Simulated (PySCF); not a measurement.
Gas-phase reaction: 2 TaOF₃ + 4 HF → 2 TaF₅ + 2 H₂ + O₂

Energies from PySCF, thermal terms from the rigid-rotor harmonic-oscillator model, ideal gas at 1 bar. † marks an energy on the PBE0/def2-TZVP geometry and frequencies; other levels use their own. MP2 freezes the core. Open shells (unrestricted): O₂ (multiplicity 3); the rest are closed-shell singlets. B3LYP is the form with VWN-RPA correlation. Ta: scalar-relativistic def2 core potential, no spin-orbit coupling. TaOF₃: computed as isolated molecules; such fragments, hydroxides, amides, oligomers or adducts are transient or little studied in the gas. MP2 isn't extrapolated to the basis-set limit.

```tsv
level	ΔH°(298 K), kJ
B3LYP/def2-TZVP†	[?]
MP2/def2-SVP†	142
PBE/def2-SVP	[?]
PBE/def2-TZVP†	86
PBE0/def2-TZVP	101
ωB97X-V/def2-TZVP†	[?]
```

Problem. Fill in the missing entries.

Solution. 
- B3LYP/def2-TZVP†, ΔH°(298 K), kJ: 88
- PBE/def2-SVP, ΔH°(298 K), kJ: -42
- ωB97X-V/def2-TZVP†, ΔH°(298 K), kJ: 60
